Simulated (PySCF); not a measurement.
Gas-phase reaction: 4 GeCl₃ + 3 GeF₄ = 4 GeF₃ + 3 GeCl₄

Computed with PySCF and rigid-rotor harmonic-oscillator thermochemistry at 1 bar. † marks an energy on the PBE0/def2-TZVP geometry and frequencies; other levels use their own. 6-31G* has spherical d functions here. Open shells (unrestricted): GeCl₃ (multiplicity 2), GeF₃ (multiplicity 2); the rest are closed-shell singlets. B3LYP is the form with VWN-RPA correlation. Ge: all electrons, no relativistic terms. GeCl₃, GeF₃: computed as isolated molecules; such fragments, hydroxides, amides, oligomers or adducts are transient or little studied in the gas. The harmonic model lacks anharmonicity and excited electronic states, which grow with temperature; levels with a mode under 35 cm⁻¹ are left out.

```
level               ΔE electronic, kJ  ΔH°(298 K), kJ  ΔS°(298 K), J/K  ΔG°(2000 K), kJ
------------------  -----------------  --------------  ---------------  ---------------
B3LYP/def2-TZVP†                  100              97               -7              106
HF/6-31G*                         113             111               -8              123
PBE/def2-SVP                       87              84              -10               98
PBE0/def2-QZVP†                    92              89               -7               98
r2SCAN/def2-TZVP†                  88              84               -7               94
ωB97X-V/def2-TZVP†                 66              62               -7               72
```
ΔH° is lowest at ωB97X-V/def2-TZVP† and highest at HF/6-31G*. No reference value is set beside these.
